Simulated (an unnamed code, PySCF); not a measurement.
Process, species as SMILES: COB(N)N + 4 [H][H] (H2) -> B (BH3) + C (CH4) + 2 N (NH3) + O (H2O)
Structures are relaxed separately at B3LYP-D3(BJ)/def2-TZVP in the unnamed code, one conformer each, not searched for the lowest. Frequencies are from the unnamed code or PySCF.

Wanted: energy of full hydrogenation (enthalpy at 298 K, with B3LYP-D3(BJ) rigid-rotor harmonic-oscillator terms), in eV. Cores are frozen in the correlated levels unless marked. Spin-orbit coupling is left out. Non-relativistic. Basis-set limits of correlation are two-point, X^-3; Hartree-Fock from the larger set.

CCSD(T)/CBS(cc-pVTZ,cc-pVQZ) (unnamed code) gives 2.14 eV.

Problem. Another calculation gave 2.13 eV. Which level was it?
A) B2PLYP/def2-TZVPD (unnamed code)
B) r2SCAN/def2-TZVPD (unnamed code)
C) SVWN5/def2-TZVPD (unnamed code)
D) BHLYP/def2-TZVPD (unnamed code)

Solution. A, B2PLYP/def2-TZVPD (unnamed code). The others give 2.34 (r2SCAN), 1.97 (BHLYP), 2.64 (SVWN5) eV.
